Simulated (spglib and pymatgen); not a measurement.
## Y$_{2}$Ti$_{2}$S$_{2}$O$_{5}$ in I4/mmm

Space group I4/mmm (No. 139); a = b = 3.7960 Å, c = 23.0907 Å, α = β = γ = 90.00°

| atom | site | symmetry | x | y | z |
|---|---|---|---|---|---|
| Y | 4e | 4mm | 0.0000 | 0.0000 | 0.3333 |
| Ti | 4e | 4mm | 0.0000 | 0.0000 | 0.0785 |
| S | 4e | 4mm | 0.0000 | 0.0000 | 0.2053 |
| O | 2a | 4/mmm | 0.0000 | 0.0000 | 0.0000 |
| O | 8g | 2mm. | 0.0000 | 0.5000 | 0.0992 |

**Question.** List all atoms of the conventional cell.

**Answer.** 22 atoms, in fractional coordinates:

```
atom       x       y       z
----  ------  ------  ------
Y     0.0000  0.0000  0.3333
Y     0.0000  0.0000  0.6667
Y     0.5000  0.5000  0.1667
Y     0.5000  0.5000  0.8333
Ti    0.0000  0.0000  0.0785
Ti    0.0000  0.0000  0.9215
Ti    0.5000  0.5000  0.4215
Ti    0.5000  0.5000  0.5785
S     0.0000  0.0000  0.2053
S     0.0000  0.0000  0.7947
S     0.5000  0.5000  0.2947
S     0.5000  0.5000  0.7053
O     0.0000  0.0000  0.0000
O     0.5000  0.5000  0.5000
O     0.0000  0.5000  0.0992
O     0.0000  0.5000  0.4008
O     0.0000  0.5000  0.5992
O     0.0000  0.5000  0.9008
O     0.5000  0.0000  0.0992
O     0.5000  0.0000  0.4008
O     0.5000  0.0000  0.5992
O     0.5000  0.0000  0.9008
```

Structure: Materials Project mp-25305, relaxed with DFT. (spglib and pymatgen; tolerance 0.01 Å.)
